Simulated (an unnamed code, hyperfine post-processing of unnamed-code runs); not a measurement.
# Fermi-contact shifts in LiGdSe2

Aim: the shifts that the unpaired electrons of Gd give to the NMR lines of 7Li and 77Se in LiGdSe2 at 298 K.

Method: DFT, PBEsol+U, plane-wave PAW, default files (PAW set soft_2), collinear spin, scalar-relativistic, in the unnamed code.

## (1) The starting structure

The structure is trigonal, space group R-3m (No. 166). The conventional cell has a = 4.103 Å, b = 4.103 Å, c = 19.388 Å, α = 90.00°, β = 90.00°, γ = 120.00°. Nearest to Gd lie 6 Se at 2.88 Å. Se has 3 Li at 2.86 Å and 3 Gd at 2.88 Å nearest. Li has 6 Se at 2.86 Å nearest. Farther neighbours and most contacts between anions are not listed.

The cell is a computed entry of the Materials Project; it need not be the form that is stable at ambient conditions. The run's cell holds 8 atoms, a multiple of the primitive cell, so that one ion can be reversed against another. The atoms were relaxed beforehand at this level of theory at fixed cell, with all moments parallel.

## (2) Saturated spin state

The hyperfine field is read from the state with all Gd moments parallel, which stands for the saturated paramagnet. A Hubbard U holds the open shell closer to the ion than the plain functional does, which changes how much spin reaches the ligands.

Contents of input.yaml:

```yaml
crystal:
  lattice:
    - [-4.10348052, 7.10743676, 0.0]
    - [-4.10348053, 0.0, 0.0]
    - [-2.05174026, 1.18457279, 6.46279414]
  atoms:
    - { symbol: Gd, position: [0.0, 0.0, 0.0], spin: 7.0 }
    - { symbol: Gd, position: [0.5, 0.0, 0.0], spin: 7.0 }
    - { symbol: Se, position: [0.3755628255, 0.7511542407, 0.7465658677] }
    - { symbol: Se, position: [0.8755628255, 0.7511542407, 0.7465658677] }
    - { symbol: Se, position: [0.1244371745, 0.2488457593, 0.2534341323] }
    - { symbol: Se, position: [0.6244371745, 0.2488457593, 0.2534341323] }
    - { symbol: Li, position: [0.25, 0.5, 0.5] }
    - { symbol: Li, position: [0.75, 0.5, 0.5] }
magnetization:
  spin_polarized: true
kpoints:
  mp_grid: { grid: [6, 6, 6] }
scf:
  lower_state_search: "off"
  occupations: { method: fermi_dirac, width: 0.02 }
hamiltonian:
  xc: pbesol
  hubbard: [{ species: Gd, l: f, u_eff: 6 }]
output:
  efg:
    contact_densities: true
    quadrupole_moments_barn: { Gd: 1.27, Li: -0.0401 }
  forces: false
  write_density: true
  write_potential: true
  elf: true
  volumetric_format: npy
```

Started as:

```bash
$ dft run input.yaml --threads 4 --pin off --max-ram 8192MiB --backend cpu --events-out ev --progress --plain --runs-dir out
```

Numbers of over 12 decimals in the logs are rounded to 6 here.

The program printed:

```text
[a pick of lines, long numbers rounded; other set-up, energy and force rows are left out]
Functional definition: PBEsol
Crystal: 8 atoms, lattice volume = 188.489 Å³
Basis set: ecut = 420 eV, 3669 PW (Γ)
Symmetry: 8 space group operations
Magnetic group: BNS 12.58 (UNI 65), of the structure as read, at distance tolerance 5.7e-5 Å
k-points: 68 of 216
Functional: x = pbesol(κ = 0.804, μ = 0.123457), c = pbesol(β = 0.046)
SCF iter   1: F=—  HF=-40574.942317 eV  |F-HF|=—  |Δ(HF+E_count)|=         —  Δρ=1.90e-1 (↑1.68e-1 ↓1.90e-1)  dr2=3.43e2  dr2_m=5.31e0  M=8.236 μB ∫|m|=8.386 μB  β_m=0.30  ethr=3.10e-3  ⟨swp⟩=6.1  Hψ=35090  notcnv=0  defer=14
preconditioner: auto → Kerker (q_TF=auto, 2.479 Å⁻¹)  [metal: Δε(μ)=0.000 eV  Ē_g=8.151 eV  σ=0.020 eV  W_gap=0.00  n_scr=54 (ndim 8)  ℏωp=18.3 eV  f_vac=0.000  D(μ)=74.53/eV (n_scr^D=1944)]
SCF iter   2: F=—  HF=-40588.787011 eV  |F-HF|=—  |Δ(HF+E_count)|=    1.38e1  Δρ=2.09e-1 (↑4.37e-2 ↓2.09e-1)  dr2=4.53e1  dr2_m=2.55e1  M=14.000 μB ∫|m|=14.485 μB  β_m=1.00  ethr=3.10e-3  ⟨swp⟩=6.6  Hψ=26097  notcnv=0  defer=1136
SCF iter   3: F=—  HF=-40564.912903 eV  |F-HF|=—  |Δ(HF+E_count)|=    2.39e1  Δρ=7.50e-2 (↑1.67e-2 ↓7.50e-2)  dr2=6.75e0  dr2_m=3.02e0  M=14.000 μB ∫|m|=14.848 μB  β_m=1.00  ethr=3.10e-3  ⟨swp⟩=4.9  Hψ=22951  notcnv=0  defer=921
SCF iter   4: F=—  HF=-40565.015789 eV  |F-HF|=—  |Δ(HF+E_count)|=   1.03e-1  Δρ=1.32e-2 (↑1.09e-2 ↓1.32e-2)  dr2=1.34e0  dr2_m=1.21e-1  M=14.000 μB ∫|m|=14.485 μB  β_m=1.00  ethr=3.10e-3  ⟨swp⟩=4.5  Hψ=24295  notcnv=0  defer=1142
SCF iter   5: F=—  HF=-40569.690182 eV  |F-HF|=—  |Δ(HF+E_count)|=    4.67e0  Δρ=1.83e-2 (↑1.83e-2 ↓5.15e-3)  dr2=7.77e-1  dr2_m=9.78e-2  M=14.000 μB ∫|m|=14.294 μB  β_m=1.00  ethr=1.27e-3  ⟨swp⟩=3.2  Hψ=16972  notcnv=0  defer=1142
SCF iter   6: F=—  HF=-40570.339744 eV  |F-HF|=—  |Δ(HF+E_count)|=   6.50e-1  Δρ=6.82e-3 (↑4.89e-3 ↓6.82e-3)  dr2=1.12e-1  dr2_m=4.61e-2  M=14.000 μB ∫|m|=14.411 μB  β_m=1.00  ethr=7.33e-4  ⟨swp⟩=4.5  Hψ=26559  notcnv=0  defer=986
SCF iter   7: F=—  HF=-40571.398530 eV  |F-HF|=—  |Δ(HF+E_count)|=    1.06e0  Δρ=7.91e-3 (↑7.91e-3 ↓4.05e-3)  dr2=2.22e-1  dr2_m=6.97e-3  M=14.000 μB ∫|m|=14.452 μB  β_m=1.00  ethr=1.06e-4  ⟨swp⟩=4.9  Hψ=24062  notcnv=0  defer=957
SCF iter   8: F=—  HF=-40571.487587 eV  |F-HF|=—  |Δ(HF+E_count)|=   8.91e-2  Δρ=1.69e-3 (↑1.59e-3 ↓1.69e-3)  dr2=6.19e-3  dr2_m=3.57e-3  M=14.000 μB ∫|m|=14.466 μB  β_m=1.00  ethr=1.06e-4  ⟨swp⟩=4.7  Hψ=23573  notcnv=0  defer=967
SCF iter   9: F=—  HF=-40571.683246 eV  |F-HF|=—  |Δ(HF+E_count)|=   1.96e-1  Δρ=6.71e-4 (↑6.71e-4 ↓6.13e-4)  dr2=5.01e-3  dr2_m=2.61e-5  M=14.000 μB ∫|m|=14.455 μB  β_m=1.00  ethr=5.84e-6  ⟨swp⟩=2.6  Hψ=17233  notcnv=0  defer=972
SCF iter  10: F=—  HF=-40571.804649 eV  |F-HF|=—  |Δ(HF+E_count)|=   1.21e-1  Δρ=2.95e-4 (↑2.95e-4 ↓2.48e-4)  dr2=4.14e-4  dr2_m=1.41e-5  M=14.000 μB ∫|m|=14.447 μB  β_m=0.30  ethr=4.73e-6  ⟨swp⟩=3.2  Hψ=16968  notcnv=0  defer=972
SCF iter  11: F=—  HF=-40571.865884 eV  |F-HF|=—  |Δ(HF+E_count)|=   6.12e-2  Δρ=2.42e-4 (↑2.42e-4 ↓2.12e-4)  dr2=1.54e-4  dr2_m=2.91e-5  M=14.000 μB ∫|m|=14.445 μB  β_m=0.65  ethr=3.91e-7  ⟨swp⟩=3.2  Hψ=18134  notcnv=0  defer=972
SCF iter  12: F=—  HF=-40571.928032 eV  |F-HF|=—  |Δ(HF+E_count)|=   6.21e-2  Δρ=2.10e-4 (↑2.10e-4 ↓1.09e-4)  dr2=7.15e-5  dr2_m=3.55e-5  M=14.000 μB ∫|m|=14.441 μB  β_m=0.79  ethr=1.45e-7  ⟨swp⟩=4.6  Hψ=23098  notcnv=0  defer=972
SCF iter  13: F=—  HF=-40571.928139 eV  |F-HF|=—  |Δ(HF+E_count)|=   1.06e-4  Δρ=1.25e-4 (↑1.25e-4 ↓4.13e-5)  dr2=4.86e-5  dr2_m=5.17e-6  M=14.000 μB ∫|m|=14.441 μB  β_m=0.82  ethr=6.75e-8  ⟨swp⟩=2.9  Hψ=19227  notcnv=0  defer=974
SCF iter  14: F=—  HF=-40571.928127 eV  |F-HF|=—  |Δ(HF+E_count)|=   1.20e-5  Δρ=2.25e-5 (↑2.06e-5 ↓2.25e-5)  dr2=3.51e-6  dr2_m=7.37e-8  M=14.000 μB ∫|m|=14.442 μB  β_m=0.73  ethr=4.58e-8  ⟨swp⟩=2.5  Hψ=14486  notcnv=0  defer=972
SCF iter  15: F=—  HF=-40571.928122 eV  |F-HF|=—  |Δ(HF+E_count)|=   5.00e-6  Δρ=1.20e-5 (↑9.79e-6 ↓1.20e-5)  dr2=1.35e-6  dr2_m=1.44e-8  M=14.000 μB ∫|m|=14.442 μB  β_m=0.87  ethr=3.31e-9  ⟨swp⟩=2.3  Hψ=13677  notcnv=0  defer=972
SCF iter  16: F=—  HF=-40571.928122 eV  |F-HF|=—  |Δ(HF+E_count)|=   2.48e-8  Δρ=5.73e-6 (↑5.59e-6 ↓5.73e-6)  dr2=3.71e-7  dr2_m=1.09e-9  M=14.000 μB ∫|m|=14.442 μB  β_m=0.76  ethr=1.27e-9  ⟨swp⟩=2.0  Hψ=15992  notcnv=0  defer=972
SCF iter  17: F=-40571.928122 eV  HF=-40571.928122 eV  |F-HF|=8.29e-10  |Δ(HF+E_count)|=   1.50e-7  Δρ=2.11e-6 (↑1.94e-6 ↓2.11e-6)  dr2=5.17e-8  dr2_m=1.68e-10  M=14.000 μB ∫|m|=14.442 μB  ethr=9.43e-11  ⟨swp⟩=10.8  Hψ=45612  notcnv=0
SCF 1 converged in 17 iterations: F = -40571.928122 eV  dr2 = 5.17e-8
SCF converged after 17 iterations
Magnetization: 14.0000 μB (60.0000 up, 46.0000 down)
Absolute magnetization: 14.4326 μB (∫|ρ↑−ρ↓|, with the PAW one-centre terms)
Per-site moments (μB) at R_I (Å): [(7.003948, 1.188059), (7.003948, 1.188059), (-0.039370, 1.177754), (-0.039370, 1.177754), (-0.039370, 1.177754), (-0.039370, 1.177754), (-0.0060471, 1.177754), (-0.0060471, 1.177754)]
Free energy (F): -40571.928122 eV
Fermi energy:    8.677394 eV
--- PAW observables at the nuclei: V_zz in 10²¹ V/m², potentials from the cell's mean, atoms counted from 1 ---
  atom   1  Gd V_zz =    +1.407368   η = 0.0359   by run symmetry: allowed   C_q = +43.2181 MHz
            electrostatic potential = -11771.506068 V   contact ρ = 3977473.263312 e/Å³   contact ρ_s (e/Å³): all electrons +6.063105, valence +77.587495
  atom   2  Gd V_zz =    +1.407368   η = 0.0359   by run symmetry: allowed   C_q = +43.2181 MHz
            electrostatic potential = -11771.506068 V   contact ρ = 3977473.263312 e/Å³   contact ρ_s (e/Å³): all electrons +6.063105, valence +77.587495
  atom   3  Se V_zz =    -0.620141   η = 0.1778   by run symmetry: allowed
            electrostatic potential = -4711.068414 V   contact ρ = 262389.163168 e/Å³   contact ρ_s (e/Å³): all electrons -0.291720, valence -0.236125
  atom   4  Se V_zz =    -0.620141   η = 0.1778   by run symmetry: allowed
            electrostatic potential = -4711.068414 V   contact ρ = 262389.163168 e/Å³   contact ρ_s (e/Å³): all electrons -0.291720, valence -0.236125
  atom   5  Se V_zz =    -0.620141   η = 0.1778   by run symmetry: allowed
            electrostatic potential = -4711.068414 V   contact ρ = 262389.163168 e/Å³   contact ρ_s (e/Å³): all electrons -0.291720, valence -0.236125
  atom   6  Se V_zz =    -0.620141   η = 0.1778   by run symmetry: allowed
            electrostatic potential = -4711.068414 V   contact ρ = 262389.163168 e/Å³   contact ρ_s (e/Å³): all electrons -0.291720, valence -0.236125
  atom   7  Li V_zz =    +0.011643   η = 0.0286   by run symmetry: allowed   C_q = -0.0113 MHz
            electrostatic potential = -169.587674 V   contact ρ = 92.777411 e/Å³   contact ρ_s (e/Å³): all electrons -0.012520, valence -0.011980
  atom   8  Li V_zz =    +0.011643   η = 0.0286   by run symmetry: allowed   C_q = -0.0113 MHz
            electrostatic potential = -169.587674 V   contact ρ = 92.777411 e/Å³   contact ρ_s (e/Å³): all electrons -0.012520, valence -0.011980
--- Band table (eV; the first three rows and the last of 136) ---
  k-point 0 ↑: bands = ["-38.2442", "-38.2429", "-38.2428", "-38.2427", "-38.2426", "-38.2425", "-38.2425", "-38.2425", "-38.2369", "-38.2369", "-38.2368", "-38.2368", "-38.2367", "-38.2366", "-38.2366", "-38.2366", "-38.2353", "-38.2353", "-38.2352", "-38.2352", "-36.9646", "-36.9641", "-36.7392", "-36.7294", "-14.2320", "-14.1719", "-14.1149", "-14.0667", "-14.0241", "-14.0239", "-4.2536", "-3.6681", "-3.3311", "-3 [...]
  k-point 1 ↑: bands = ["-38.2443", "-38.2428", "-38.2428", "-38.2427", "-38.2426", "-38.2426", "-38.2425", "-38.2424", "-38.2369", "-38.2369", "-38.2368", "-38.2368", "-38.2367", "-38.2367", "-38.2366", "-38.2365", "-38.2353", "-38.2353", "-38.2352", "-38.2352", "-36.9646", "-36.9641", "-36.7392", "-36.7294", "-14.2320", "-14.1721", "-14.1149", "-14.0667", "-14.0241", "-14.0239", "-4.2068", "-3.6465", "-3.3935", "-3 [...]
  k-point 2 ↑: bands = ["-38.2443", "-38.2428", "-38.2428", "-38.2427", "-38.2426", "-38.2426", "-38.2426", "-38.2424", "-38.2369", "-38.2369", "-38.2368", "-38.2368", "-38.2368", "-38.2367", "-38.2366", "-38.2365", "-38.2353", "-38.2353", "-38.2352", "-38.2352", "-36.9645", "-36.9641", "-36.7392", "-36.7294", "-14.2320", "-14.1726", "-14.1150", "-14.0667", "-14.0241", "-14.0239", "-4.0839", "-3.5921", "-3.5470", "-3 [...]
  k-point 67 ↓: bands = ["-38.2500", "-38.2499", "-38.2496", "-38.2496", "-38.2495", "-38.2494", "-38.2494", "-38.2494", "-38.2438", "-38.2438", "-38.2438", "-38.2437", "-38.2436", "-38.2436", "-38.2436", "-38.2436", "-38.2420", "-38.2420", "-38.2420", "-38.2420", "-36.9670", "-36.9670", "-33.6539", "-33.6539", "-12.0121", "-12.0120", "-11.9051", "-11.9044", "-11.8820", "-11.8819", "-3.5317", "-3.4797", "-3.4129", "- [...]
Occupation matrices written to <dir>
```

It took 58 s on 4 threads of Arm Neoverse V2, shared host; peak memory 1.8 GiB.

The cell holds 14.00 μB on 2 Gd, so S = 3.50. The contact field is B = (2μ₀/3) μB ρ_s, 7.769 T for 1 e/Å³, and A_iso = γB/(2πS) sums over all ions. The valence part leaves out the polarisation of the shells that the files keep in the core (H has none; for Li and Na most or all inner electrons count as valence):

```csv
site,atom,atoms in cell,links to Gd,field (T),valence part (T),A_iso (MHz)
Li,7,2,12 Gd through links of 89° (12) and 179° (6),-0.0973,-0.0931,-0.460
Se,3,4,bonded to 3 Gd at 2.88 Å,-2.27,-1.83,-5.28
```

Spin density in the ac plane at fractional y = 0.000, with atoms of Gd within 0.2 Å of it.

Values in units of 1e0 e/Å³, 10 rows by 16 columns, each cell a mean:
```
5.9 1.5 0.0 0.0 0.0 0.0 0.1 2.5 5.9 1.5 0.0 0.0 0.0 0.0 0.1 2.5
0.1 0.1 0.0 0.0 0.0 0.0 0.0 0.0 0.1 0.1 0.0 0.0 0.0 0.0 0.0 0.0
0.0 0.0 0.0 0.0 0.0 0.0 0.0 0.0 0.0 0.0 0.0 0.0 0.0 0.0 0.0 0.0
0.0 0.0 0.0 0.0 0.0 0.0 0.0 0.0 0.0 0.0 0.0 0.0 0.0 0.0 0.0 0.0
0.0 0.0 0.0 0.0 0.0 0.0 0.0 0.0 0.0 0.0 0.0 0.0 0.0 0.0 0.0 0.0
0.0 0.0 0.0 0.0 0.0 0.0 0.0 0.0 0.0 0.0 0.0 0.0 0.0 0.0 0.0 0.0
0.0 0.0 0.0 0.0 0.0 0.0 0.0 0.0 0.0 0.0 0.0 0.0 0.0 0.0 0.0 0.0
0.0 0.0 0.0 0.0 0.0 0.0 0.0 0.0 0.0 0.0 0.0 0.0 0.0 0.0 0.0 0.0
0.3 0.0 0.0 0.0 0.0 0.0 0.1 0.5 0.3 0.0 0.0 0.0 0.0 0.0 0.1 0.5
7.9 1.1 0.0 0.0 0.0 0.0 0.6 6.4 7.9 1.1 0.0 0.0 0.0 0.0 0.6 6.4
```
Columns run along a (8.2 Å), rows up along c (6.9 Å). Atoms in or near the plane, at fractional coordinates: Gd at (0.00, 0.00), Gd at (0.50, 0.00).

## (3) Reversing single moments

Above the ordering point the moments are not free: their couplings set the Weiss constant, which scales every shift. Reversing one ion measures these couplings, and shows at once how much of each shift that ion sends.

input.yaml, as its differences from that of step 2:

```diff
@@ -6,3 +6,3 @@
   atoms:
-    - { symbol: Gd, position: [0.0, 0.0, 0.0], spin: 7.0 }
+    - { symbol: Gd, position: [0.0, 0.0, 0.0], spin: -7.0 }
     - { symbol: Gd, position: [0.5, 0.0, 0.0], spin: 7.0 }
@@ -29,5 +29 @@
   forces: false
-  write_density: true
-  write_potential: true
-  elf: true
-  volumetric_format: npy
```

The program printed:

```text
[a pick of lines, long numbers rounded; other set-up, energy and force rows are left out]
[...]
atom   1  Gd V_zz =    +1.431800   η = 0.0090   by run symmetry: allowed   C_q = +43.9684 MHz
[...]
atom   2  Gd V_zz =    +1.431800   η = 0.0090   by run symmetry: allowed   C_q = +43.9684 MHz
[...]
atom   3  Se V_zz =    -0.601342   η = 0.1765   by run symmetry: allowed
[...]
atom   4  Se V_zz =    -0.601342   η = 0.1765   by run symmetry: allowed
[...]
atom   5  Se V_zz =    -0.601342   η = 0.1765   by run symmetry: allowed
[...]
atom   6  Se V_zz =    -0.601342   η = 0.1765   by run symmetry: allowed
[...]
atom   7  Li V_zz =    +0.011717   η = 0.0252   by run symmetry: allowed   C_q = -0.0114 MHz
[...]
atom   8  Li V_zz =    +0.011717   η = 0.0252   by run symmetry: allowed   C_q = -0.0114 MHz
[...]
Occupation matrices written to <dir>
```

The job ended after 29 s (4 threads; peak memory 1.7 GiB).

The parallel state has -40571.9281 eV at zero smearing. Each flip reverses one ion with all its periodic images. It gives an energy and, by half the change of the contact field, the share of that set of ions in each shift at 298 K (ppm; atoms of one site can get unlike shares):

```csv
atom reversed,energy (eV),change (meV),Li,Se
Gd1,-40571.9291,-1.0,-329,-9710 / -5610
```

In mean-field theory Θ = ΔE (S + 1) / (6 S k_B): Θ = -2 K. Couplings between an ion and its own images are missing, and in this cell images lie no farther than 1.2 times the shortest distance between magnetic ions, so couplings that may matter are lost and this Θ is not relied on. Θ = 0 is used for the shifts.

## (4) The ladder of functionals

Spin transfer to the ligands hangs on how far the functional delocalises the open shell, so other levels show how much the fields depend on it.

Contact fields (T) with all moments parallel; times on 4 threads of Arm Neoverse V2, shared host. HSE06 ran on a 4×4×4 mesh, against 6×6×6 for the first row. Each level takes the cutoff that its files ask for.

```csv
level,moment (μB),time,Li,Se
PBEsol +U Gd 6 eV,14.00,58 s,-0.0973,-2.27
r2SCAN +U Gd 1 eV,14.00,2 min,-0.121,-3.79
LDA +U Gd 6 eV,14.00,46 s,-0.0856,-2.42
HSE06,14.00,3.3 min,-0.0860,-2.41
```

## (5) Shifts at temperature

The shift is δ = B · g μB (S + 1) / (3 k_B (T − Θ)) with g = 2; at 298 K and Θ = 0 K one tesla gives 6762 ppm. The anisotropy is a sum over point dipoles on the Gd ions, scaled alike; on atoms bound to Gd, spin in their own p shell adds an anisotropy that this leaves out.

```csv
site,nucleus,δ_iso (ppm),reduced anisotropy (ppm),asymmetry
Li,7Li,-658,3270,0.00
Se,77Se,-15300,-51,0.01
```

The reduced anisotropy is δ_zz − δ_iso, with zz the principal value farthest from δ_iso. The flips give a small Θ, as is common among 4f⁷ ions.

7Li MAS at 7.05 T (116.7 MHz), 62.5 kHz, 298 K; contact and dipolar shift alone, no orbital or quadrupolar part; lines under 1.5 % of the strongest are left out. NMR lines, with heights relative to the strongest:

```csv
position (ppm),label,intensity
-3336.4,Li -5,2.2
-2800.7,Li -4,10
-2265.0,Li -3,50
-1729.2,Li -2,100
-1193.5,Li -1,60
-657.8,Li centre,34
-122.1,Li +1,18
413.6,Li +2,38
949.4,Li +3,26
1485.1,Li +4,33
2020.8,Li +5,17
2556.5,Li +6,8.1
3092.2,Li +7,2.6
```

## (6) Results

| Item | Value |
| --- | --- |
| spin of Gd | 3.50 |
| Weiss constant, mean field (rough, not used) | -2 K |
| 7Li contact shift at 298 K, Θ = 0 K | -658 ppm |
| 77Se contact shift at 298 K, Θ = 0 K | -15300 ppm |

In words: At 298 K the Gd moments shift 7Li on Li by -658 ppm and 77Se on Se by -15300 ppm, scaled with a pure Curie law. No measured Weiss constant is at hand, and the one from single flips is too rough to scale with, so the shifts are given for a pure Curie law; each 30 K of Θ would move them by about 10 %. Over the levels shown that keep the moment, the field at Li runs from -0.121 T (r2SCAN +U Gd 1 eV) to -0.0856 T (LDA +U Gd 6 eV). 2 further runs of this session (trial settings, or flips that did not finish) are not shown. The shift of Li is negative: the spin density at the nucleus is opposite to the Gd moments, the mark of spin polarisation outweighing delocalisation. All this holds only well above the ordering temperature and the strongest exchange, neither of which is computed. The orbital (chemical) shift and the pseudocontact shift from g anisotropy are not included. The contact density that the log prints at Gd itself is not to be used: it has the opposite sign to measured fields of 4f⁷ ions. Fields at its neighbours can be tens of per cent off. For anions bound to the magnetic ion the point-dipole anisotropy lacks the spin in their own p orbitals, and their lines are broad and relax fast. The dipole sum is for a spherical crystallite; bulk susceptibility, which broadens real lines, and quadrupolar couplings are left out.

[Logs are printed without paths, hosts, clocks, repeated set-up lines and the standing remarks that a program may print on its own settings, such as how far it seeks lower states.]

[Hosts, paths, dates, database ids (printed as entryN), source tags and the programs' standing remarks are cut or masked in the printed files.]
